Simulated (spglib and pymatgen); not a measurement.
## Cr₂CoS₄ structure problem

Space group Fd-3m, origin choice 1 (No. 227); a = 9.7800 Å, b = 9.7800 Å, c = 9.7800 Å, α = 90.00°, β = 90.00°, γ = 90.00°

```json
[
 {"atom": "Cr", "site": "16d", "symmetry": ".-3m", "x": "0.6250", "y": "0.6250", "z": "0.6250"},
 {"atom": "Co", "site": "8a", "symmetry": "-43m", "x": "0.0000", "y": "0.0000", "z": "0.0000"},
 {"atom": "S", "site": "32e", "symmetry": ".3m", "x": "0.3809", "y": "0.3809", "z": "0.3809"}
]
```

### Question
Which reflections appear in the electron diffraction pattern down [100]?

### Answer
one of each Friedel pair, out to 0.65 1/Å (kinematic intensities, thin crystal, no double diffraction; above 0.5 % of the strongest):

```tsv
hkl	g (1/Å)	d (Å)	I (%)
022	0.289	3.458	9.0
0 2 -2	0.289	3.458	9.0
040	0.409	2.445	93
004	0.409	2.445	93
044	0.578	1.729	100
0 4 -4	0.578	1.729	100
062	0.647	1.546	2.1
0 6 -2	0.647	1.546	2.1
026	0.647	1.546	2.1
0 2 -6	0.647	1.546	2.1
```

Structure: Materials Project mp-21299, relaxed with DFT. (spglib and pymatgen; tolerance 0.01 Å.)
